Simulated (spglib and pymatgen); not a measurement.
Space group Pnma (No. 62); a = 12.3106 Å, b = 4.0729 Å, c = 13.2303 Å, α = β = γ = 90.00°

```
atom  site  symmetry       x       y       z
----  ----  --------  ------  ------  ------
Pr      4c       .m.  0.0841  0.2500  0.6274
Pr      4c       .m.  0.0404  0.2500  0.1493
Pr      4c       .m.  0.2226  0.2500  0.8668
S       4c       .m.  0.3603  0.2500  0.4966
S       4c       .m.  0.2694  0.2500  0.1983
S       4c       .m.  0.0807  0.2500  0.3930
N       4c       .m.  0.0469  0.2500  0.7981
```

Problem. How many optical modes are there at Γ, of which symmetry, and which show in IR and Raman spectra?

Solution. Point group mmm, 28 atoms in the primitive cell, 84 modes. Γ = 14Ag + 7B1g + 14B2g + 7B3g + 7Au + 14B1u + 7B2u + 14B3u. Acoustic: B1u + B2u + B3u. IR active: 13B1u + 6B2u + 13B3u. Raman active: 14Ag + 7B1g + 14B2g + 7B3g. Silent: 7Au. (Labels as in phonopy's character tables, standard setting.)

Problem. State what symmetry allows for the dielectric, piezoelectric and elastic tensors.

Solution. 
- Point group = mmm
- Centre of inversion = yes
- Chiral (Sohncke) group = no
- Spontaneous polarisation = forbidden
- Dielectric tensor = 3 independent; non-zero ε11, ε22, ε33
- Piezoelectric tensor = all zero
- Elastic tensor = 9 independent; non-zero C11, C12, C13, C22, C23, C33, C44, C55, C66

(Cartesian frame: a along x, b in the xy plane; Voigt indices.)

The structure is the DFT-relaxed one (GGA, GGA+U or r2SCAN) of Materials Project entry mp-558940. By spglib and pymatgen, symprec 0.01 Å.
